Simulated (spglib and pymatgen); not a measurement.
Space group P2₁/c (No. 14); a = 6.1965 Å, b = 11.4963 Å, c = 12.5865 Å, α = γ = 90.00°, β = 104.85°

```tsv
atom	site	symmetry	x	y	z
Tl	4e	1	0.1579	0.6826	0.0546
Tl	4e	1	0.2673	0.4427	0.3944
As	4e	1	0.2308	0.1657	0.1975
As	4e	1	0.5372	0.4105	0.1394
S	4e	1	0.5793	0.2130	0.1720
S	4e	1	0.2708	0.9647	0.1829
S	4e	1	0.2841	0.1860	0.3747
S	4e	1	0.1925	0.4413	0.1494
```

Primitive lattice vectors (Å):
```
 6.1965   0.0000   0.0000
 0.0000  11.4963   0.0000
-3.2249   0.0000  12.1663
```

**Question.** Compute the reciprocal basis b1, b2, b3 (a_i·b_j = 2π δ_ij).

**Answer.** rows in 1/Å:
```
1.0140  0.0000  0.2688
0.0000  0.5465  0.0000
0.0000  0.0000  0.5164
```

Zone volume 0.2862 Å⁻³.

**Question.** How many irreducible k-points remain of a Γ-centred 4×2×2 mesh, with time reversal?

**Answer.** 12 of 16.

Structure: Materials Project mp-4988, relaxed with DFT. By spglib and pymatgen, symprec 0.01 Å.
